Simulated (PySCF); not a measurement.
Gas-phase reaction: WF₆ + O₂ + HF = WF₅OH + F₂O

Energies from PySCF, thermal terms from the rigid-rotor harmonic-oscillator model, ideal gas at 1 bar. † marks an energy on the PBE0/def2-TZVP geometry and frequencies; other levels use their own. MP2 freezes the core. Open shells (unrestricted): O₂ (multiplicity 3); the rest are closed-shell singlets. B3LYP is the form with VWN-RPA correlation. W: scalar-relativistic def2 core potential, no spin-orbit coupling. WF₅OH: computed as isolated molecules; such fragments, hydroxides, amides, oligomers or adducts are transient or little studied in the gas. MP2 isn't extrapolated to the basis-set limit.

```
level             ΔH°(298 K), kJ
----------------  --------------
B3LYP/def2-TZVP†               …
MP2/def2-TZVPP†              369
PBE/def2-SVP                 305
PBE0/def2-QZVP†                …
PBE0/def2-SVP†                 …
LDA/def2-TZVP†               270
```

Question: Fill in the missing entries.

Answer: 
- B3LYP/def2-TZVP†, ΔH°(298 K), kJ: 345
- PBE0/def2-QZVP†, ΔH°(298 K), kJ: 355
- PBE0/def2-SVP†, ΔH°(298 K), kJ: 343
